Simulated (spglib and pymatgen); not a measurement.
Simulated powder pattern, Co Kα, λ = 1.79026 Å (kinematic, ideal powder, no thermal factors, no anomalous dispersion; the 14 strongest lines at most, above 1 %, up to 2θ = 90°):

```csv
2θ (°),I/Imax (%)
22.53,21
24.88,36
33.82,100
35.48,44
42.44,19
46.00,10
51.05,16
53.00,9.0
56.47,8.3
57.60,8.2
59.41,18
62.64,32
71.14,11
77.29,7.9
```

### Question
To which candidate does the pattern belong?
A. CsTaS3, P6₃mc (No. 186), a = b = 7.4276 Å, c = 6.0364 Å, α = β = 90.00°, γ = 120.00°
B. CsHS, I4/m (No. 87), a = b = 8.3099 Å, c = 9.1629 Å, α = β = γ = 90.00°
C. CsBH4, F-43m (No. 216), a = b = c = 7.3320 Å, α = β = γ = 90.00°
D. CsIn5S8, C2/m (No. 12), a = 19.1970 Å, b = 3.8916 Å, c = 9.3713 Å, α = γ = 90.00°, β = 102.14°

### Answer
B, CsHS, I4/m (No. 87), a = b = 8.3099 Å, c = 9.1629 Å, α = β = γ = 90.00°

Other candidates: CsTaS3, DFT-relaxed, Materials Project mp-1225870; CsIn5S8, DFT-relaxed, Materials Project mp-22007; CsBH4, DFT-relaxed, Materials Project mp-1225884.

Structure: Materials Project mp-1183955, relaxed with DFT. (spglib and pymatgen; tolerance 0.01 Å.)
